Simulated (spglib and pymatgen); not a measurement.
## LiLa4NiO8 in Cmmm

Space group Cmmm (No. 65); a = 5.3491 Å, b = 12.8675 Å, c = 5.3544 Å, α = β = γ = 90.00°

```tsv
atom	site	symmetry	x	y	z
Li	2b	mmm	0.0000	0.5000	0.0000
La	4j	m2m	0.5000	0.1367	0.5000
La	4i	m2m	0.0000	0.1376	0.0000
Ni	2d	mmm	0.5000	0.5000	0.5000
O	4j	m2m	0.5000	0.3231	0.5000
O	4i	m2m	0.0000	0.3195	0.0000
O	8o	.m.	0.2456	0.0000	0.2566
```

Task: Do the factor-group analysis of the Γ-point phonons.

Result: Point group mmm, 14 atoms in the primitive cell, 42 modes. Γ = 6Ag + 5B1g + 2B2g + 5B3g + Au + 8B1u + 7B2u + 8B3u. Acoustic: B1u + B2u + B3u. IR active: 7B1u + 6B2u + 7B3u. Raman active: 6Ag + 5B1g + 2B2g + 5B3g. Silent: Au. (Labels as in phonopy's character tables, standard setting.)

Coordinates from mp-19445 of the Materials Project (computed, not measured). (spglib and pymatgen; tolerance 0.01 Å.)
